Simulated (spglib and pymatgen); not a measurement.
Data:

```
CELL_PARAMETERS angstrom
      3.48118     0.00000     0.00000
      0.00000     3.48118     0.00000
      0.00000     0.00000     3.48118
ATOMIC_POSITIONS crystal
  Sm 0.50000 0.50000 0.50000
  Rh 0.00000 0.00000 0.00000
```

Determine the space group and list the independent atoms.

Cubic, point group m-3m, Pearson symbol cP2, CsCl type structure; the primitive cell holds 2 atoms. Sites, in one of the equivalent choices of origin:

Space group Pm-3m (No. 221); a = b = c = 3.4812 Å, α = β = γ = 90.00°

| atom | site | symmetry | x | y | z |
|---|---|---|---|---|---|
| Sm | 1b | m-3m | 0.5000 | 0.5000 | 0.5000 |
| Rh | 1a | m-3m | 0.0000 | 0.0000 | 0.0000 |

The structure is the DFT-relaxed one (GGA, GGA+U or r2SCAN) of Materials Project entry mp-436. (spglib and pymatgen; tolerance 0.01 Å.)
